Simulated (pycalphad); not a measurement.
## Phase fractions of Al-4.61Cu-0.28Li (at.%)

Computed with pycalphad from the COST 507 light-alloy database (1999), at 1 atm. The data set is of 1999 and partly superseded. Phase fractions are per mole of atoms. Kinetics are ignored, which matters at the lower temperatures.

```
T (°C)  liquid    fcc  ALCU_THETA  ALCULI_TB
------  ------  -----  ----------  ---------
647      1.000      -           -          -
607      0.464  0.536           -          -
567      0.214  0.786           -          -
527          -  0.916       0.084          -
487          -  0.898       0.102          -
447          -  0.886       0.114          -
407          -      …           …          -
367          -  0.872       0.128          -
327          -  0.868       0.132          -
287          -  0.865       0.126      0.009
247          -  0.863       0.116      0.021
207          -      …           …          …
167          -  0.861       0.107      0.032
127          -  0.861       0.106      0.034
```

Q: Complete the blanks.

A: 
- 407, fcc: 0.878
- 407, ALCU_THETA: 0.122
- 207, fcc: 0.862
- 207, ALCU_THETA: 0.111
- 207, ALCULI_TB: 0.028

Database names, with the compositions (at.%) that they take in these runs: ALCU_THETA: Al 67 Cu 32; ALCULI_TB: Al 60 Cu 32 Li 8.
